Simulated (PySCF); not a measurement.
Gas-phase reaction: 3 AlH2Cl + 2 C3H6 (propylene) = 3 Al(CH3)2Cl

Computed with PySCF and rigid-rotor harmonic-oscillator thermochemistry at 1 bar. † marks an energy on the PBE0/def2-TZVP geometry and frequencies; other levels use their own. MP2 freezes the core. 6-31G* has spherical d functions here. All species are closed-shell singlets. B3LYP is the form with VWN-RPA correlation. Methyl groups turn as free rotors in Al(CH3)2Cl. AlH2Cl, Al(CH3)2Cl: computed as isolated molecules; such fragments, hydroxides, amides, oligomers or adducts are transient or little studied in the gas. MP2 isn't extrapolated to the basis-set limit; its ΔH°(298 K) is -417.6 kJ in def2-SVP and -467.2 kJ in def2-TZVPP. The harmonic model lacks anharmonicity and excited electronic states, which grow with temperature; levels with a mode under 35 cm⁻¹ are left out. Internal rotation in C3H6 (propylene) is treated as a harmonic vibration of one conformer, which makes the entropy rough.

ΔH° and ΔS° at 298 K: B3LYP/def2-TZVP† -405 kJ, -252 J/K; HF/6-31G* -349 kJ, -256 J/K; MP2/def2-TZVPP† -467 kJ, -252 J/K; PBE/def2-SVP -435 kJ, -251 J/K; PBE0/def2-TZVP -461 kJ, -252 J/K; LDA/def2-TZVP† -509 kJ, -252 J/K.

Q: With the heat capacities included, give log10 K (1 bar) at 1400, 1600, 1800, 2000, 2500 K from B3LYP/def2-TZVP†, HF/6-31G*, MP2/def2-TZVPP†, PBE/def2-SVP, PBE0/def2-TZVP, LDA/def2-TZVP†.

A: 
```json
[
 {"T (K)": "1400", "B3LYP/def2-TZVP†": "2.2", "HF/6-31G*": "-0.2", "MP2/def2-TZVPP†": "4.5", "PBE/def2-SVP": "3.4", "PBE0/def2-TZVP": "4.3", "LDA/def2-TZVP†": "6.0"},
 {"T (K)": "1600", "B3LYP/def2-TZVP†": "0.3", "HF/6-31G*": "-1.8", "MP2/def2-TZVPP†": "2.3", "PBE/def2-SVP": "1.3", "PBE0/def2-TZVP": "2.1", "LDA/def2-TZVP†": "3.7"},
 {"T (K)": "1800", "B3LYP/def2-TZVP†": "-1.2", "HF/6-31G*": "-3.1", "MP2/def2-TZVPP†": "0.6", "PBE/def2-SVP": "-0.3", "PBE0/def2-TZVP": "0.4", "LDA/def2-TZVP†": "1.8"},
 {"T (K)": "2000", "B3LYP/def2-TZVP†": "-2.4", "HF/6-31G*": "-4.1", "MP2/def2-TZVPP†": "-0.7", "PBE/def2-SVP": "-1.5", "PBE0/def2-TZVP": "-0.9", "LDA/def2-TZVP†": "0.3"},
 {"T (K)": "2500", "B3LYP/def2-TZVP†": "-4.5", "HF/6-31G*": "-5.9", "MP2/def2-TZVPP†": "-3.2", "PBE/def2-SVP": "-3.8", "PBE0/def2-TZVP": "-3.3", "LDA/def2-TZVP†": "-2.3"}
]
```
